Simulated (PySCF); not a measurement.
Vertical excitations of a molecule C4H6N2 from TDDFT-CAM-B3LYP/def2-SVPD (PySCF), as energy in eV (oscillator strength): 4.42 (0.000), 6.36 (0.000), 6.44 (0.296), 7.42 (0.006), 7.60 (0.002), 7.72 (0.011), 7.86 (0.045), 8.03 (0.065), 8.10 (0.019), 8.67 (0.015). Lowest triplet (TDA): 3.63 eV. Coordinates come from a PBE0-D3(BJ)/def2-SVP optimisation. The geometry has at least one imaginary mode, so it is a saddle point at that level. One conformer was computed; it need not be the lowest.

Problem. Which molecule gave these data?
A) CC/N=C/C#N
B) C1=NCCN=C1
C) C/C=N/CC#N
D) C/N=C(\C)C#N

Solution. D, C/N=C(\C)C#N
